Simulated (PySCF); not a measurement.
Gas-phase reaction: H3SiOCH3 + (CH3)3SiH ⇌ CH3CHO (ethanal) + 2 CH3SiH3

Energies from PySCF (xtb for GFN2), thermal terms from the rigid-rotor harmonic-oscillator model, ideal gas at 1 bar. † marks an energy on the PBE0/def2-TZVP geometry and frequencies; other levels use their own. CCSD(T) freezes the core. 6-31G* has spherical d functions here. All species are closed-shell singlets. B3LYP is the form with VWN-RPA correlation. CCSD(T) isn't extrapolated to the basis-set limit.

| level | ΔH°(298 K), kJ |
|---|---|
| B3LYP/6-31G* | 139 |
| CCSD(T)/def2-SVP† | 133 |
| GFN2-xTB | 174 |
| HF/def2-TZVP† | (withheld) |
| M06-2X/def2-TZVP† | (withheld) |
| PBE/def2-SVP | 135 |
| PBE/def2-TZVP† | 152 |
| PBE0/def2-SVP† | (withheld) |
| r2SCAN/def2-TZVP† | (withheld) |
| LDA/def2-TZVP† | 196 |

### Question
Fill in the missing entries.

### Answer

- HF/def2-TZVP†, ΔH°(298 K), kJ: 150
- M06-2X/def2-TZVP†, ΔH°(298 K), kJ: 191
- PBE0/def2-SVP†, ΔH°(298 K), kJ: 151
- r2SCAN/def2-TZVP†, ΔH°(298 K), kJ: 174
